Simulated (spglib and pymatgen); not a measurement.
## Ti$_{3}$InC in Pm-3m

```cif
data_CInTi3
_chemical_formula_sum 'Ti3 In1 C1'
_space_group_name_H-M_alt 'Pm-3m'
_space_group_IT_number 221
_space_group_name_Hall '-P 4 2 3'
_cell_length_a 4.23556
_cell_length_b 4.23556
_cell_length_c 4.23556
_cell_angle_alpha 90.000
_cell_angle_beta 90.000
_cell_angle_gamma 90.000
loop_
_atom_site_label
_atom_site_type_symbol
_atom_site_symmetry_multiplicity
_atom_site_Wyckoff_symbol
_atom_site_fract_x
_atom_site_fract_y
_atom_site_fract_z
_atom_site_occupancy
Ti1 Ti 3 c 0.00000 0.50000 0.50000 1
In1 In 1 a 0.00000 0.00000 0.00000 1
C1 C 1 b 0.50000 0.50000 0.50000 1
```

Problem. Describe the stacking of atomic layers parallel to (111) and the surface mesh of an ideal cut.

Solution. Surface mesh 5.990 Å × 5.990 Å, angle 120.0°, area 31.07 Å². The stacking repeats (up to a lateral shift) every 2.445 Å. Layers (atoms within 0.1 Å grouped), per mesh:

```tsv
layer	height (Å)	atoms	gap to next (Å)
1	0.00	Ti3 In	1.22
2	1.22	C	1.22
```

The structure is the DFT-relaxed one (GGA, GGA+U or r2SCAN) of Materials Project entry mp-20325. (spglib and pymatgen; tolerance 0.01 Å.)
